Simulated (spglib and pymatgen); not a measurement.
## YCrO4 in I4₁/a

Space group I4₁/a, origin choice 1 (No. 88); a = 5.0681 Å, b = 5.0681 Å, c = 11.4116 Å, α = 90.00°, β = 90.00°, γ = 90.00°

```csv
atom,site,symmetry,x,y,z
Y,4b,-4..,0.0000,0.0000,0.5000
Cr,4a,-4..,0.0000,0.0000,0.0000
O,16f,1,0.2576,0.1444,0.0775
```

### Question
Describe the stacking of atomic layers parallel to (001) and the surface mesh of an ideal cut.

### Answer
Surface mesh 5.068 Å × 5.068 Å, angle 90.0°, area 25.69 Å². The stacking repeats (up to a lateral shift) every 5.706 Å. Layers (atoms within 0.1 Å grouped), per mesh:

```
layer  height (Å)  atoms  gap to next (Å)
-----  ----------  -----  ---------------
1            0.00     O2             0.88
2            0.88   Cr Y             0.88
3            1.77     O2             1.08
4            2.85     O2             0.88
5            3.74   Cr Y             0.88
6            4.62     O2             1.08
```

The structure is the DFT-relaxed one (GGA, GGA+U or r2SCAN) of Materials Project entry mp-555657. By spglib and pymatgen, symprec 0.01 Å.
